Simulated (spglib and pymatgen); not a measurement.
```yaml
crystal:
  lattice:
    - [-2.10575, 2.10575, 4.93283]
    - [2.10575, -2.10575, 4.93283]
    - [2.10575, 2.10575, -4.93283]
  atoms:
    - { symbol: Pr, position: [0.00000, 0.00000, 0.00000] }
    - { symbol: Si, position: [0.63839, 0.63839, 0.00000] }
    - { symbol: Si, position: [0.36161, 0.36161, 0.00000] }
    - { symbol: Ru, position: [0.25000, 0.75000, 0.50000] }
    - { symbol: Ru, position: [0.75000, 0.25000, 0.50000] }
```

Q: Compute the reciprocal basis b1, b2, b3 (a_i·b_j = 2π δ_ij).

A: rows in 1/Å:
```
0.0000  1.4919  0.6369
1.4919  0.0000  0.6369
1.4919  1.4919  0.0000
```

Zone volume 2.835 Å⁻³.

Q: How many irreducible k-points remain of a Γ-centred 8×8×8 mesh, with time reversal?

A: 59 of 512.

Structure: Materials Project mp-4904, relaxed with DFT. Worked out with spglib and pymatgen to 0.01 Å.
